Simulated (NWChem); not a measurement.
A series in which one site is exchanged, each optimised at PBE0/def2-SVP with NWChem, gas phase unless a solvent is named. All stand in one matching conformer (torsions within 35°), which need not be the lowest. This build's default masses of Se (78.918 u) and Br (79.917 u) are each other's, which moves their modes by up to 0.6 %.

A: [Be]([SH])[O]C (CH4BeOS; site = Be)
B: CO[Se]S (CH4OSSe; site = Se)
C: [SH][Mg][O]C (CH₄MgOS; site = Mg)

Values for A:

- dipole (D), PBE0/def2-SVP = 2.41
- highest harmonic frequency (cm⁻¹), PBE0/def2-SVP = 3105
- static polarisability, CAM-B3LYP/def2-SVPD (bohr³) = 54.0

Q: How do these values change for the other members?

A: 
```json
[
 {"change from A": "dipole (D), PBE0/def2-SVP", "B": "-0.13", "C": "-1.18"},
 {"change from A": "highest harmonic frequency (cm⁻¹), PBE0/def2-SVP", "B": "+43", "C": "-62"},
 {"change from A": "static polarisability, CAM-B3LYP/def2-SVPD (bohr³)", "B": "+14.3", "C": "+8.4"}
]
```
